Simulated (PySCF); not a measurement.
Gas-phase reaction: 2 BHCl2 + 2 B = BH2Cl + 3 BCl

Energies from PySCF, thermal terms from the rigid-rotor harmonic-oscillator model, ideal gas at 1 bar. † marks an energy on the PBE0/def2-TZVP geometry and frequencies; other levels use their own. MP2 freezes the core. 6-31G* has spherical d functions here. Open shells (unrestricted): B (multiplicity 2, electronic degeneracy 6); the rest are closed-shell singlets. Spin-orbit splitting is ignored; it lowers the true energy and changes the entropy of B. BH2Cl: computed as isolated molecules; such fragments, hydroxides, amides, oligomers or adducts are transient or little studied in the gas. MP2 isn't extrapolated to the basis-set limit; its ΔH°(298 K) is -140.8 kJ in def2-SVP and -147.9 kJ in def2-TZVPP. The harmonic model lacks anharmonicity and excited electronic states, which grow with temperature; levels with a mode under 35 cm⁻¹ are left out.

```csv
level,"ΔE electronic, kJ","ΔH°(298 K), kJ","ΔS°(298 K), J/K","ΔG°(1200 K), kJ"
HF/6-31G*,-41,-48,33,-81
M06-2X/def2-TZVP†,-166,-172,31,-202
MP2/def2-SVP†,-134,-141,31,-171
PBE0/def2-QZVP†,-143,-149,31,-180
ωB97M-V/def2-TZVP†,-182,-189,31,-219
```
ΔH° is lowest at ωB97M-V/def2-TZVP† and highest at HF/6-31G*. No reference value is set beside these.
